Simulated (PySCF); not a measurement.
Gas-phase reaction: Si₂H₅ + SiH = c-Si₃H₆

Energies from PySCF (xtb for GFN2), thermal terms from the rigid-rotor harmonic-oscillator model, ideal gas at 1 bar. † marks an energy on the PBE0/def2-TZVP geometry and frequencies; other levels use their own. CCSD(T) freezes the core. 6-31G* has spherical d functions here. Open shells (unrestricted): Si₂H₅ (multiplicity 2), SiH (multiplicity 2, electronic degeneracy 4); the rest are closed-shell singlets. GFN2 has no spin-polarisation term. Spin-orbit splitting is ignored; it lowers the true energy and changes the entropy of SiH. B3LYP is the form with VWN-RPA correlation. Si₂H₅, c-Si₃H₆: computed as isolated molecules; such fragments, hydroxides, amides, oligomers or adducts are transient or little studied in the gas. CCSD(T) isn't extrapolated to the basis-set limit; its ΔH°(298 K) is -301.7 kJ in def2-SVP and -323.5 kJ in def2-TZVPP. The harmonic model lacks anharmonicity and excited electronic states, which grow with temperature; levels with a mode under 35 cm⁻¹ are left out. Internal rotation in Si₂H₅ is treated as a harmonic vibration of one conformer, which makes the entropy rough.

ΔH° and ΔS° at 298 K: B3LYP/6-31G* -304 kJ, -186 J/K; CCSD(T)/def2-SVP† -302 kJ, -183 J/K; GFN2-xTB -230 kJ, -175 J/K; M06-2X/def2-TZVP† -327 kJ, -183 J/K; PBE/def2-SVP -349 kJ, -182 J/K.

Task: With the heat capacities included, give log10 K (1 bar) at 800, 1200, 1600, 1800, 2500 K from B3LYP/6-31G*, CCSD(T)/def2-SVP†, GFN2-xTB, M06-2X/def2-TZVP†, PBE/def2-SVP.

Result: 
| T (K) | B3LYP/6-31G* | CCSD(T)/def2-SVP† | GFN2-xTB | M06-2X/def2-TZVP† | PBE/def2-SVP |
|---|---|---|---|---|---|
| 800 | 10.2 | 10.3 | 6.0 | 11.9 | 13.4 |
| 1200 | 3.7 | 3.8 | 1.2 | 4.9 | 5.9 |
| 1600 | 0.6 | 0.6 | -1.2 | 1.5 | 2.2 |
| 1800 | -0.5 | -0.4 | -2.0 | 0.3 | 1.0 |
| 2500 | -2.8 | -2.7 | -3.7 | -2.2 | -1.7 |
